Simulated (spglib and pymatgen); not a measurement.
**CaBPd₃ structure problem**

This cell was written in a non-standard basis with a shifted origin.

```
CELL_PARAMETERS angstrom
      3.72874     4.76486     0.04929
     -5.48609     0.47743    -2.50692
      2.13913     2.13635     3.02738
ATOMIC_POSITIONS crystal
  B  0.78220 0.70581 0.54812
  Ca 0.28220 0.20581 0.04812
  Pd 0.78220 0.20581 0.04812
  Pd 0.28220 0.70581 0.04812
  Pd 0.78220 0.70581 0.04812
```

**Question.** Determine the space group and list the independent atoms.

**Answer.** Cubic, point group m-3m, Pearson symbol cP5, cubic perovskite structure; the primitive cell holds 5 atoms. Sites, in one of the equivalent choices of origin:

Space group Pm-3m (No. 221); a = b = c = 4.278 Å, α = β = γ = 90.00°

```csv
atom,site,symmetry,x,y,z
Ca,1b,m-3m,0.5000,0.5000,0.5000
B,1a,m-3m,0.0000,0.0000,0.0000
Pd,3d,4/mm.m,0.0000,0.0000,0.5000
```

The structure is the DFT-relaxed one (GGA, GGA+U or r2SCAN) of Materials Project entry mp-1206909. Worked out with spglib and pymatgen to 0.01 Å.
